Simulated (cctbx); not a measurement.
## Diagnosing a refinement

Cell a = 11.2010 Å, b = 4.5640 Å, c = 5.5980 Å, α = 90.00°, β = 114.39°, γ = 90.00°; space group C2/m (no. 12). The compound is CrIr2.

The data are simulated with cctbx, not measured: Cu Kα, λ = 1.54184 Å, to d = 0.83 Å, 50 % of the full sphere, strongest reflection 40000 counts, noise from counting, a 6 % proportional error and a noise floor of 15 counts (s.d.); no absorption.

An anisotropic refinement with weights 1/σ² prints:

```text
Rint 0.040, 247 unique reflections to 0.83 A
cycle     R1     wR2    GooF  max shift (A)
   1  0.2454  0.5177   9.449   0.02522
   4  0.2035  0.4575   8.351   0.00006
final R1 0.2035 wR2 0.4575 GooF 8.351  parameters 12  data/parameter 20.6
atom        x        y        z      Ueq    occ   su(xyz)  su(Uiso or U11)
Ir1    0.47508  0.00000  0.73980  -0.0064  1.000  0.00081  0.0032  NPD
Ir2    0.35242  0.50000  0.89159  -0.0040  1.000  0.00096  0.0031  NPD
difference map: max 78.62 min -15.67 rms 6.77
Q1    0.1873  0.0000  0.6198    4   79.99  2.71 A from Ir2
Q2    0.1461  0.0000  0.0758    4   68.29  0.18 A from Ir2
Q3    0.0196  0.5000  0.2488    4   64.92  0.07 A from Ir1
Q4    0.0465  0.0000  0.1982    4    8.58  1.42 A from Ir2
Q5    0.0867  0.5000  0.8318    4    7.70  1.14 A from Ir1
Q6    0.0985  0.0911  0.4289    8    7.52  2.10 A from Ir1
```

**Question.** Can this result stand? If not, what is the likely fault?

Mend it. The fault: an atom left out, Cr at (0.1875, 0, 0.6271). Against the right model at the same level, R1 goes from 0.0207 to 0.2035 and GooF from 0.96 to 8.35, U of Ir1 shrinks from 0.0039 to -0.0064 Å², the top difference peak, 80.0 e/Å³, lies 2.71 Å from Ir2 and Ir1 and Ir2 go non-positive-definite. Q1 is the missing atom. With scattering power missing, scale and phases suffer, so peaks may also grow on the heavy atoms.

The compound is CrIr2. The right model at the same level gives:

```text
Rint 0.040, 247 unique reflections to 0.83 A
cycle     R1     wR2    GooF  max shift (A)
   1  0.0221  0.0585   1.082   0.00044
   2  0.0207  0.0519   0.960   0.00000
final R1 0.0207 wR2 0.0519 GooF 0.960  parameters 18  data/parameter 13.7
atom        x        y        z      Ueq    occ   su(xyz)  su(Uiso or U11)
Ir1    0.47622  0.00000  0.74234   0.0039  1.000  0.00010  0.0004
Ir2    0.35311  0.50000  0.89754   0.0041  1.000  0.00009  0.0003
Cr1    0.18772  0.00000  0.62744   0.0070  1.000  0.00046  0.0011
difference map: max 1.62 min -1.68 rms 0.48
Q1    0.1366  0.3422  0.1522    8    1.66  1.60 A from Ir2
Q2    0.0603  0.0000  0.0309    4    1.60  0.88 A from Ir2
Q3    0.0293  0.1397  0.1828    8    1.49  1.68 A from Ir2
Q4    0.1184  0.5000  0.7064    4    1.47  1.69 A from Ir1
Q5    0.0174  0.1524  0.3119    8    1.39  1.62 A from Ir1
Q6    0.1205  0.3612  0.6881    8    1.29  1.87 A from Ir1
```

Isotropic U is held between 0.0001 and 1 Å² by the program, and listed peak heights are interpolated, so they can pass the grid's maximum.

The model was made for the exercise: a known structure type with other elements put in, its volume estimated, not relaxed; displacement parameters are assumed.

Run times and hardware (cctbx, CrIr2), all on 1 thread of Arm Neoverse N1, shared host:

| run | wall time |
| --- | --- |
| refinement | 0.49 s |
| refinement (altered settings) | 0.61 s |

[Middle refinement cycles are left out of these outputs.]

[Logs are printed without paths, hosts, clocks, repeated set-up lines and the standing remarks that a program may print on its own settings, such as how far it seeks lower states.]
